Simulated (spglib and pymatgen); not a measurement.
Space group Fm-3m (No. 225); a = b = c = 11.4386 Å, α = β = γ = 90.00°

```tsv
atom	site	symmetry	x	y	z
Zr	24e	4m.m	0.0000	0.0000	0.2007
Be	32f	.3m	0.1752	0.1752	0.1752
Be	24d	m.mm	0.0000	0.2500	0.2500
Be	4b	m-3m	0.5000	0.5000	0.5000
Pd	32f	.3m	0.3749	0.3749	0.3749
```

How many optical modes are there at Γ, of which symmetry, and which show in IR and Raman spectra?

Point group m-3m, 29 atoms in the primitive cell, 87 modes. Γ = 3A1g + 3Eg + 3T1g + 5T2g + 3A2u + 3Eu + 10T1u + 5T2u. Acoustic: T1u. IR active: 9T1u. Raman active: 3A1g + 3Eg + 5T2g. Silent: 3T1g + 3A2u + 3Eu + 5T2u. (Labels as in phonopy's character tables, standard setting.)

Coordinates from mp-1207398 of the Materials Project (computed, not measured). By spglib and pymatgen, symprec 0.01 Å.
